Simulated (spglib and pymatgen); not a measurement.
Space group P2₁2₁2 (No. 18); a = 5.1815 Å, b = 5.4048 Å, c = 9.3547 Å, α = β = γ = 90.00°

| atom | site | symmetry | x | y | z |
|---|---|---|---|---|---|
| Mn | 2a | ..2 | 0.0000 | 0.0000 | 0.4734 |
| Te | 2b | ..2 | 0.0000 | 0.5000 | 0.2569 |
| Mo | 2b | ..2 | 0.5000 | 0.0000 | 0.1939 |
| O | 4c | 1 | 0.2134 | 0.3278 | 0.3913 |
| O | 4c | 1 | 0.7547 | 0.1843 | 0.2937 |
| O | 4c | 1 | 0.3398 | 0.2060 | 0.0822 |

**Question.** Do the factor-group analysis of the Γ-point phonons.

**Answer.** Point group 222, 18 atoms in the primitive cell, 54 modes. Γ = 12A + 12B1 + 15B2 + 15B3. Acoustic: B1 + B2 + B3. IR active: 11B1 + 14B2 + 14B3. Raman active: 12A + 11B1 + 14B2 + 14B3. Silent: none. (Labels as in phonopy's character tables, standard setting.)

Structure: Materials Project mp-19090, relaxed with DFT. Analysis: spglib and pymatgen, 0.01 Å.
